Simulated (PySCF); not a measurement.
Gas-phase reaction: 2 SnO₂ + C₄H₈ (cis-2-butene) ⇌ 2 SnH₂ + 4 HCO

Computed with PySCF and rigid-rotor harmonic-oscillator thermochemistry at 1 bar. S°(298 K) at PBE0/def2-TZVP differs from the NASA 1993 table for C₄H₈ (cis-2-butene) (-6 J/mol/K); whether the harmonic model or the table's entry is off was not settled. † marks an energy on the PBE0/def2-TZVP geometry and frequencies; other levels use their own. MP2 freezes the core. Open shells (unrestricted): HCO (multiplicity 2); the rest are closed-shell singlets. Sn: scalar-relativistic def2 core potential, no spin-orbit coupling. SnO₂, SnH₂: computed as isolated molecules; such fragments, hydroxides, amides, oligomers or adducts are transient or little studied in the gas. MP2 isn't extrapolated to the basis-set limit; its ΔH°(298 K) is 496.4 kJ in def2-SVP and 683.3 kJ in def2-TZVPP. The harmonic model lacks anharmonicity and excited electronic states, which grow with temperature; levels with a mode under 35 cm⁻¹ are left out. Internal rotation in C₄H₈ (cis-2-butene) is treated as a harmonic vibration of one conformer, which makes the entropy rough.

| level | ΔE electronic, kJ | ΔH°(298 K), kJ | ΔS°(298 K), J/K | ΔG°(1600 K), kJ |
|---|---|---|---|---|
| BLYP/def2-TZVP† | 607 | 506 | 549 | -364 |
| M06-2X/def2-TZVP† | 650 | 549 | 549 | -322 |
| MP2/def2-SVP† | 597 | 496 | 549 | -374 |
| PBE0/def2-QZVP† | 639 | 538 | 549 | -332 |
| PBE0/def2-SVP† | 487 | 386 | 549 | -484 |
| PBE0/def2-TZVP | 625 | 524 | 549 | -346 |
| r2SCAN/def2-TZVP† | 667 | 566 | 549 | -304 |
| LDA/def2-TZVP† | 840 | 740 | 549 | -131 |
ΔH° is lowest at PBE0/def2-SVP† and highest at LDA/def2-TZVP†. No reference value is set beside these.
